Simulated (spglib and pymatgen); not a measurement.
An unreduced description of a crystal follows.

```xyz
6
Lattice="-2.1448 -3.7149 8.3201 -6.4344 3.7149 0.0000 -4.2896 0.0000 0.0000" Properties=species:S:1:pos:R:3 pbc="T T T"
Au    -9.0971     0.3899     6.3595
Au    -6.9523     1.6282     2.1994
Eu    -9.0971     2.8665     0.1194
Eu    -6.9523    -0.8485     4.2794
P     -4.8075     0.3899     2.1994
P     -4.8075    -2.0867     6.3595
```

**Question.** What is the symmetry of this crystal? Give space group, standard cell and sites.

**Answer.** Hexagonal, point group 6/mmm, Pearson symbol hP6; the primitive cell holds 6 atoms. Sites, in one of the equivalent choices of origin:

Space group P6₃/mmc (No. 194); a = 4.290 Å, b = 4.290 Å, c = 8.320 Å, α = 90.00°, β = 90.00°, γ = 120.00°

| atom | site | symmetry | x | y | z |
|---|---|---|---|---|---|
| Eu | 2a | -3m. | 0.0000 | 0.0000 | 0.0000 |
| P | 2c | -6m2 | 0.3333 | 0.6667 | 0.2500 |
| Au | 2d | -6m2 | 0.6667 | 0.3333 | 0.2500 |

The structure is the DFT-relaxed one (GGA, GGA+U or r2SCAN) of Materials Project entry mp-22783. By spglib and pymatgen, symprec 0.01 Å.
